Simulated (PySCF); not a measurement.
Gas-phase reaction: 4 Sb(CH₃)₃ = Sb₄ + 6 C₂H₅ + 3 H₂

Energies from PySCF (xtb for GFN2), thermal terms from the rigid-rotor harmonic-oscillator model, ideal gas at 1 bar. † marks an energy on the PBE0/def2-TZVP geometry and frequencies; other levels use their own. MP2 freezes the core. Open shells (unrestricted): C₂H₅ (multiplicity 2); the rest are closed-shell singlets. GFN2 has no spin-polarisation term. Sb: scalar-relativistic def2 core potential, no spin-orbit coupling. MP2 isn't extrapolated to the basis-set limit.

```
level              ΔH°(298 K), kJ
-----------------  --------------
BLYP/def2-TZVP†               696
GFN2-xTB                      [?]
HF/def2-TZVP†                 [?]
M06-2X/def2-TZVP†             [?]
MP2/def2-TZVPP†               844
PBE0/def2-SVP†                [?]
PBE0/def2-TZVP                759
LDA/def2-TZVP†               1003
```

Question: What belongs in the gaps?

Answer: 
- GFN2-xTB, ΔH°(298 K), kJ: 1038
- HF/def2-TZVP†, ΔH°(298 K), kJ: 460
- M06-2X/def2-TZVP†, ΔH°(298 K), kJ: 878
- PBE0/def2-SVP†, ΔH°(298 K), kJ: 720
